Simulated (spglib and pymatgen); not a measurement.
Space group P2₁2₁2₁ (No. 19); a = 5.2289 Å, b = 9.0202 Å, c = 9.8776 Å, α = β = γ = 90.00°

```csv
atom,site,symmetry,x,y,z
Ho,4a,1,0.0195,0.3960,0.0377
Ho,4a,1,0.0384,0.2829,0.6346
Te,4a,1,0.0388,0.0050,0.1485
O,4a,1,0.9138,0.1550,0.0287
O,4a,1,0.1685,0.5513,0.2002
O,4a,1,0.3118,0.1412,0.7622
O,4a,1,0.3195,0.1405,0.1793
O,4a,1,0.2324,0.3853,0.4299
O,4a,1,0.2563,0.0851,0.5052
```

### Question
Expand the sites to the full conventional cell.

### Answer
36 atoms, in fractional coordinates:

```tsv
atom	x	y	z
Ho	0.0195	0.3960	0.0377
Ho	0.4805	0.6040	0.5377
Ho	0.5195	0.1040	0.9623
Ho	0.9805	0.8960	0.4623
Ho	0.0384	0.2829	0.6346
Ho	0.4616	0.7171	0.1346
Ho	0.5384	0.2171	0.3654
Ho	0.9616	0.7829	0.8654
Te	0.0388	0.0050	0.1485
Te	0.4612	0.9950	0.6485
Te	0.5388	0.4950	0.8515
Te	0.9612	0.5050	0.3515
O	0.0862	0.6550	0.4713
O	0.4138	0.3450	0.9713
O	0.5862	0.8450	0.5287
O	0.9138	0.1550	0.0287
O	0.1685	0.5513	0.2002
O	0.3315	0.4487	0.7002
O	0.6685	0.9487	0.7998
O	0.8315	0.0513	0.2998
O	0.1882	0.8588	0.2622
O	0.3118	0.1412	0.7622
O	0.6882	0.6412	0.7378
O	0.8118	0.3588	0.2378
O	0.1805	0.8595	0.6793
O	0.3195	0.1405	0.1793
O	0.6805	0.6405	0.3207
O	0.8195	0.3595	0.8207
O	0.2324	0.3853	0.4299
O	0.2676	0.6147	0.9299
O	0.7324	0.1147	0.5701
O	0.7676	0.8853	0.0701
O	0.2437	0.9149	0.0052
O	0.2563	0.0851	0.5052
O	0.7437	0.5851	0.9948
O	0.7563	0.4149	0.4948
```

Coordinates from mp-768762 of the Materials Project (computed, not measured). Analysis: spglib and pymatgen, 0.01 Å.
